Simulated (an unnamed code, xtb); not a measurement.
One start, two levels: [Zr(OH)4]+, ligands placed rigidly round Zr1: tetrahedral.

```xyz
9

Zr     0.0962     0.0312    -0.0736
O      0.6809     1.2704     1.2308
H      0.0976     1.6098     1.9249
O     -0.1917     0.9271    -1.7070
H     -1.0762     1.2292    -1.9441
O     -1.5179    -0.7716     0.4982
H     -1.7235    -1.6545     0.1568
O      1.4152    -1.3041    -0.3108
H      2.2194    -1.3376     0.2249
```
Charge +1, spin multiplicity 2.

With GFN2-xTB in xtb the first stationary point (minimum) lies 9.10 kcal/mol below the start; the intended bonds are there, in a shape that is tetrahedral; point group Cs.

**Question.** What does PBE0/def2-TZVP with def2 ECPs, unrestricted as run in the unnamed code give from the same start?

**Answer.** The same connectivity: the first stationary point (minimum) lies 34.4 kcal/mol below the start; the intended bonds are there, in a shape that is four-coordinate with largest angles of 119° and 118°; point group C2.
Bond lengths (Å): Zr1–O2 2.037, Zr1–O4 2.037, Zr1–O6 1.876, Zr1–O8 1.876, O2–H3 0.969, O4–H5 0.969, O6–H7 0.959, O8–H9 0.959; angles (°): O2–Zr1–O4 68.4, O2–Zr1–O6 112.6, O2–Zr1–O8 117.5, O4–Zr1–O6 117.4, O4–Zr1–O8 112.6, O6–Zr1–O8 118.6, Zr1–O2–H3 136.1, Zr1–O4–H5 135.9, Zr1–O6–H7 170.5, Zr1–O8–H9 170.7. Spin–orbit coupling is left out, which matters for heavy atoms. The multiplicity was held at 2; other spin states were not compared, and one may lie lower.
GFN2-xTB: This xTB method has no spin polarisation; the multiplicity only sets the occupations.
PBE0: <S²> = 0.77. Bonds are judged by distance (1.2 times the sum of covalent radii, 1.32 for bridging hydrogen, 1.5 where pieces are held stiffly; atoms across a flat four-ring of two O, N, S or halogen bridges, and doubly bridged s-block atoms, are not joined).
